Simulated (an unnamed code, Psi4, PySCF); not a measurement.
C2HN2, charge +1, singlet, geometry from GFN2-xTB. Base run: MP2/cc-pVDZ (PySCF).

Input for PySCF:
```python
from pyscf import gto, scf, mp

mol = gto.Mole()
mol.atom = '''
    N    -0.00000000   -0.00000000   -1.72377580
    C    -0.00000000   -0.00000000   -0.57867697
    C     0.00000000    0.00000000    0.78803338
    N     0.00000000    0.00000000    1.93512773
    H    -0.00000000   -0.00000000   -2.73560202
'''
mol.basis = 'cc-pvdz'
mol.charge = 1
mol.verbose = 3
mol.build()

mf = scf.RHF(mol)
mf.kernel()

pt = mp.MP2(mf)
pt.kernel()
print('E(MP2) = %.10f' % pt.e_tot)
```

The same geometry, method and basis name were run in the unnamed code and Psi4 and PySCF, at each program's defaults and at the settings that a row names. The base is PySCF at its defaults. Differences at the defaults can come from grids, fitting, cores and function types together.

```csv
code and settings,ΔE vs base (mEh),basis functions,E (Eh),SCF cycles
"PySCF, defaults (exact integrals, spherical functions, all electrons correlated)",0.000,61,-185.42529,10
"Psi4, defaults (density fitting with its default set, spherical functions, all electrons correlated)",?,61,?,12
"unnamed code, defaults (factorised integrals, spherical functions, frozen core)",9.591,61,-185.41570,-
"PySCF, frozen core",9.589,61,-185.41570,10
"Psi4, exact integrals, spherical functions, frozen core",9.589,61,-185.41570,12
"unnamed code, high accuracy, frozen core",9.589,61,-185.41570,-
```

Some entries are withheld; supply them.


- Psi4, defaults (density fitting with its default set, spherical functions, all electrons correlated), ΔE vs base (mEh): 0.337
- Psi4, defaults (density fitting with its default set, spherical functions, all electrons correlated), E (Eh): -185.42495
